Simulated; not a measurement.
SiBr3, SMILES Br[Si](Br)Br, multiplicity 2.

Coordinates come from a r2SCAN-D4/def2-SVP optimisation.

Two levels are set side by side: PBE/def2-TZVPD and PBE0/def2-TZVPD. Energy differences of separate SCF runs at the same geometry; the states with an electron removed or added have multiplicity 1 and 1. Differences are taken from unrounded values.

| quantity | PBE0 |
|---|---|
| vertical ionisation energy (eV) | 8.84 |
| vertical electron affinity (eV) | 2.16 |

What does PBE give, and how far is it from PBE0? (The exact figures need the calculation; the answer reports its results.)


| quantity | PBE | PBE minus PBE0 |
|---|---|---|
| vertical ionisation energy (eV) | 8.54 | -0.29 |
| vertical electron affinity (eV) | 2.16 | -0.01 |
